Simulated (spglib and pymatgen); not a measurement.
La$_{6}$Mg$_{23}$P: one structure

A powder of La₆Mg₂₃P is cubic.

Simulated powder pattern, Cu Kα, λ = 1.54184 Å (kinematic, ideal powder, no thermal factors, no anomalous dispersion; the 18 strongest lines at most, above 1 %, up to 2θ = 90°):

```
2θ (°)  I/Imax (%)
------  ----------
10.49           30
12.11           22
21.06           45
24.37           32
26.59           29
29.96           31
31.82          100
34.73           66
36.91           20
44.27           27
44.73           12
47.82           21
51.17           22
53.19           30
54.38           17
63.33           15
66.15           23
74.63           12
```

Task: What lattice and cell parameters give these lines?

Result: Centring F, a = b = c = 14.611 Å, α = β = γ = 90.00°. Lines: 10.49° (111), 12.11° (200), 21.06° (222), 24.37° (400), 26.59° (331), 29.96° (422), 31.82° (511)+(333), 34.73° (440), 36.91° (600)+(442), 44.27° (551)+(711), 44.73° (640), 47.82° (731)+(553), 51.17° (733), 53.19° (822)+(660), 54.38° (555)+(751), 63.33° (933)+(771), 66.15° (951)+(773), 74.63° (882)+(10 4 4). The structure behind the pattern has space group Fm-3m (No. 225); the lines alone need not fix it.

Structure: Materials Project mp-1192616, relaxed with DFT. Worked out with spglib and pymatgen to 0.01 Å.
